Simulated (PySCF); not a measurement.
Gas-phase reaction: 3 AlCH3 ⇌ 3 Al + C3H4 (cyclic) + 5 H

Energies from PySCF, thermal terms from the rigid-rotor harmonic-oscillator model, ideal gas at 1 bar. † marks an energy on the PBE0/def2-TZVP geometry and frequencies. MP2 freezes the core. Open shells (unrestricted): Al (multiplicity 2), H (multiplicity 2); the rest are closed-shell singlets. Spin-orbit splitting is ignored; it lowers the true energy and changes the entropy of Al. AlCH3: computed as isolated molecules; such fragments, hydroxides, amides, oligomers or adducts are transient or little studied in the gas. MP2 isn't extrapolated to the basis-set limit.

PBE0/def2-SVP† gives ΔH°(298 K) = 1755 kJ.

Q: What do PBE/def2-TZVP†, MP2/def2-TZVPP†, MP2/def2-SVP† give?

A: PBE/def2-TZVP†: 1757 kJ; MP2/def2-TZVPP†: 1758 kJ; MP2/def2-SVP†: 1680 kJ. For scale, ΔH°(298 K) is 1755 kJ at this level, 1844 kJ at ωB97M-V/def2-TZVP†, and runs from 1408 to 2270 kJ over the 20 levels computed.
